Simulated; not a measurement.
# The potential step between two gates: 2H-MoS2 3 layers, 2H (AA')

Two oppositely charged gates put a neutral stack in a displacement field D. The voltage between them is D/ε₀ times an electrical distance, shorter than the real one because the stack screens.

**Method.** Plane waves with PAW datasets (the program's set soft_1), PBE-D3(BJ); isolated slab, charged sheets 5 Å from the outer atoms behind model barriers, atoms held. Voltages count from the uncharged case.

```tsv
run	D/ε₀ (V/nm)	step in an electron's potential, upper less lower gate (eV)
run 1	−1.810	−1.768
run 2	0.000	0.000
run 3	0.905	0.884
run 4	1.810	1.768
run 5	2.714	2.652
run 6	3.619	?
```

**Question.** What value belongs in the row marked “?”, and how far can the other rows tell?

A least-squares line through the 5 rows shown has slope 0.9770 and intercept 0.0000; no row lies more than 0.001 eV off it. The size of the slope, 0.977 nm, is the electrical distance; the sheets are 2.525 nm apart, and screening reaches beyond the outer atoms. At 3.619 it gives 0.9770 × 3.619 + 0.0000 = 3.536 eV, beyond the rows fitted. Rounding and scatter of the rows alone allow about ±0.001 eV there.

The run itself gives 3.535 eV: a miss of −0.001 eV, or 0.0 % of the value. Screening stays linear to within 1 % over this range.

**Limits.** The gates are model sheets, not atoms.

Wall times in the study that this comes from, which may hold more runs than are used here (PBE-D3(BJ), MoS2, 9 atoms, cutoff 420 eV), all on 4 threads of Arm Neoverse N1, shared host:

| run | k-mesh | runs | wall time |
| --- | --- | --- | --- |
| cell relaxation | 12×12×1 | 1 | 2.8 min |
| SCF, bands and DOS | 30×30×1 | 3 | 4.7 to 4.8 min each |
| SCF and bands | 30×30×1 | 3 | 4.2 to 4.4 min each |

[Logs are printed without paths, hosts, clocks, repeated set-up lines and the standing remarks that a program may print on its own settings, such as how far it seeks lower states.]
